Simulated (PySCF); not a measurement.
The scaffold HS-X carries different groups X. Isolated molecules, 0 K electronic values unless said otherwise. One relaxed conformer stands for each flexible species; it need not be the lowest. Strings in code marks are SMILES.

The T1 excitation (TDA) from two functionals at the same geometries (B3LYP-D3(BJ)/def2-TZVP), both in PySCF: PBE-D3(BJ)/def2-TZVP and B3LYP-D3(BJ)/def2-TZVP. B3LYP has the VWN-RPA correlation part, as in Gaussian. Excitations are Tamm–Dancoff values on a coarser integration grid. The basis has no diffuse functions, so Rydberg states are missing or too high.

| species | B3LYP-D3(BJ)/def2-TZVP (eV) |
|---|---|
| X = methoxycarbonyl (`COC(=O)S` (C–O–C–S torsion 180°, O–C–S–H torsion 0°)) | 5.44 |
| X = mercapto (`SS` (H–S–S–H torsion 90°)) | 3.96 |
| X = methylsulfinyl (`S[S@@](=O)C` (O–S–S–H torsion 85°)) | 3.54 |
| X = acetoxy (`CC(=O)OS` (O–C–O–S torsion -1°, C–O–S–H torsion 1°)) | 3.16 |
| X = isocyano (`[C-]#[N+]S`) | 4.21 |
| X = cyanomethyl (`C(CS)#N`) | 4.69 |

Problem. What does PBE-D3(BJ)/def2-TZVP give for each?

Solution. 
- X = methoxycarbonyl (`COC(=O)S` (C–O–C–S torsion 180°, O–C–S–H torsion 0°)): 5.27
- X = mercapto (`SS` (H–S–S–H torsion 90°)): 3.81
- X = methylsulfinyl (`S[S@@](=O)C` (O–S–S–H torsion 85°)): 3.38
- X = acetoxy (`CC(=O)OS` (O–C–O–S torsion -1°, C–O–S–H torsion 1°)): 3.08
- X = isocyano (`[C-]#[N+]S`): 4.12
- X = cyanomethyl (`C(CS)#N`): 4.48
Over these rows, drawn at random from the members with no instability flagged (it was tested for open shells, ions and some series alone), PBE minus B3LYP-D3(BJ): mean -0.15 eV, from -0.21 eV to -0.08 eV.
